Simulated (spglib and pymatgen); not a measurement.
Space group Pnma (No. 62); a = 7.5292 Å, b = 4.6503 Å, c = 8.0778 Å, α = β = γ = 90.00°

```tsv
atom	site	symmetry	x	y	z
Pr	4c	.m.	0.0136	0.2500	0.3051
Sn	4c	.m.	0.1762	0.2500	0.9162
Pt	4c	.m.	0.2077	0.7500	0.0911
```

All Pr atoms are moved by 0.15 Å along [111], the rest is kept.

Q: Give the symmetry of the changed crystal and its independent sites.

A: Triclinic, point group 1 (order 1, from 8), Pearson symbol aP12. (No energy is implied.) Sites in one of the equivalent settings:

Space group P1 (No. 1); a = 4.6503 Å, b = 7.5292 Å, c = 8.0778 Å, α = β = γ = 90.00°

```
atom  site  symmetry       x       y       z
----  ----  --------  ------  ------  ------
Pr      1a         1  0.2375  0.5011  0.1824
Pr      1a         1  0.7375  0.4739  0.7926
Pr      1a         1  0.7375  0.9739  0.6824
Pr      1a         1  0.2375  0.0011  0.2926
Sn      1a         1  0.7500  0.3238  0.4162
Sn      1a         1  0.2500  0.6762  0.5838
Sn      1a         1  0.2500  0.1762  0.9162
Sn      1a         1  0.7500  0.8238  0.0838
Pt      1a         1  0.7500  0.2077  0.0911
Pt      1a         1  0.2500  0.7923  0.9089
Pt      1a         1  0.2500  0.2923  0.5911
Pt      1a         1  0.7500  0.7077  0.4089
```

Coordinates from mp-21453 of the Materials Project (computed, not measured). Analysis: spglib and pymatgen, 0.01 Å.
